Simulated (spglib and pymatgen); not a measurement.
# CaDyAl4: one structure

A powder of CaDyAl4 is cubic.

Simulated powder pattern, Cu Kα1, λ = 1.54056 Å (kinematic, ideal powder, no thermal factors, no anomalous dispersion; the 18 strongest lines at most, above 1 %, up to 2θ = 90°):

| 2θ (°) | I/Imax (%) |
|---|---|
| 19.40 | 54 |
| 22.43 | 27 |
| 31.94 | 70 |
| 37.64 | 100 |
| 39.38 | 16 |
| 45.79 | 2.9 |
| 50.17 | 15 |
| 51.57 | 13 |
| 56.91 | 26 |
| 60.71 | 32 |
| 66.76 | 19 |
| 70.26 | 11 |
| 71.40 | 6.4 |
| 75.92 | 11 |
| 79.25 | 11 |
| 80.35 | 6.3 |
| 87.99 | 6.3 |
| 89.07 | 3.0 |

### Question
Index the lines and give the lattice centring and cell parameters.

### Answer
With 1/d² = (h² + k² + l²)/a², the values of sin²θ stand in the ratios 3 : 4 : 8 : 11 : 12 : 16 : 19 : 20 : 24 : 27 : 32 : 35 : 36 : 40 : 43 : 44 : 51 : 52. Centring F, a = b = c = 7.920 Å, α = β = γ = 90.00°. Lines: 19.40° (111), 22.43° (200), 31.94° (220), 37.64° (311), 39.38° (222), 45.79° (400), 50.17° (331), 51.57° (420), 56.91° (422), 60.71° (511)+(333), 66.76° (440), 70.26° (531), 71.40° (442)+(600), 75.92° (620), 79.25° (533), 80.35° (622), 87.99° (551)+(711), 89.07° (640). The structure behind the pattern has space group F-43m (No. 216); the lines alone need not fix it.

The structure is the DFT-relaxed one (GGA, GGA+U or r2SCAN) of Materials Project entry mp-1227230. Analysis: spglib and pymatgen, 0.01 Å.
